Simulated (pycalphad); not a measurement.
## Effect of Al content in Zr-Al

Source of the numbers: pycalphad with the COST 507 light-alloy database (1999); pressure 1 atm. The database dates from 1999; later assessments differ in places, in temperatures and in the compounds included. Amounts are mole fractions of atoms.

| alloy | liquidus (°C) | first solid | solidus (°C) | phases at 757 °C |
|---|---|---|---|---|
| Zr-2.731Al (wt.%) | 1743 | bcc | 1593 | hcp 0.96, ALZR3 0.04 |
| Zr-13.58Al (wt.%) | 1429 | AL4ZR5 | 1376 | ALZR2 0.80, AL2ZR3 0.20 |
| Zr-24.3Al (wt.%) | 1555 | AL3ZR2 | 1492 | ALZR 0.80, AL3ZR2 0.20 |

Database names, with the compositions (at.%) that they take in these runs: ALZR3: Zr 75 Al 25; AL2ZR3: Zr 60 Al 40; ALZR2: Zr 67 Al 33; AL3ZR2: Al 60 Zr 40; AL4ZR5: Zr 56 Al 44; ALZR: Zr 50 Al 50.
